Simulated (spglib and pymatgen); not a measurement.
Space group Pnma (No. 62); a = 16.703 Å, b = 4.082 Å, c = 17.781 Å, α = β = γ = 90.00°

| atom | site | symmetry | x | y | z |
|---|---|---|---|---|---|
| K | 4c | .m. | 0.0043 | 0.2500 | 0.7813 |
| Bi | 4c | .m. | 0.4146 | 0.2500 | 0.0666 |
| Bi | 4c | .m. | 0.1628 | 0.2500 | 0.3771 |
| Bi | 4c | .m. | 0.2427 | 0.2500 | 0.7093 |
| S | 4c | .m. | 0.1909 | 0.2500 | 0.5383 |
| S | 4c | .m. | 0.0405 | 0.7500 | 0.4019 |
| S | 4c | .m. | 0.2263 | 0.2500 | 0.8577 |
| S | 4c | .m. | 0.1404 | 0.2500 | 0.2236 |
| S | 4c | .m. | 0.3732 | 0.2500 | 0.2131 |

Generate every atomic position in the conventional cell.

36 atoms, in fractional coordinates:

```tsv
atom	x	y	z
K	0.0043	0.2500	0.7813
K	0.4957	0.7500	0.2813
K	0.5043	0.2500	0.7187
K	0.9957	0.7500	0.2187
Bi	0.0854	0.7500	0.5666
Bi	0.4146	0.2500	0.0666
Bi	0.5854	0.7500	0.9334
Bi	0.9146	0.2500	0.4334
Bi	0.1628	0.2500	0.3771
Bi	0.3372	0.7500	0.8771
Bi	0.6628	0.2500	0.1229
Bi	0.8372	0.7500	0.6229
Bi	0.2427	0.2500	0.7093
Bi	0.2573	0.7500	0.2093
Bi	0.7427	0.2500	0.7907
Bi	0.7573	0.7500	0.2907
S	0.1909	0.2500	0.5383
S	0.3091	0.7500	0.0383
S	0.6909	0.2500	0.9617
S	0.8091	0.7500	0.4617
S	0.0405	0.7500	0.4019
S	0.4595	0.2500	0.9019
S	0.5405	0.7500	0.0981
S	0.9595	0.2500	0.5981
S	0.2263	0.2500	0.8577
S	0.2737	0.7500	0.3577
S	0.7263	0.2500	0.6423
S	0.7737	0.7500	0.1423
S	0.1404	0.2500	0.2236
S	0.3596	0.7500	0.7236
S	0.6404	0.2500	0.2764
S	0.8596	0.7500	0.7764
S	0.1268	0.7500	0.7131
S	0.3732	0.2500	0.2131
S	0.6268	0.7500	0.7869
S	0.8732	0.2500	0.2869
```

The structure is the DFT-relaxed one (GGA, GGA+U or r2SCAN) of Materials Project entry mp-1223584. Worked out with spglib and pymatgen to 0.01 Å.
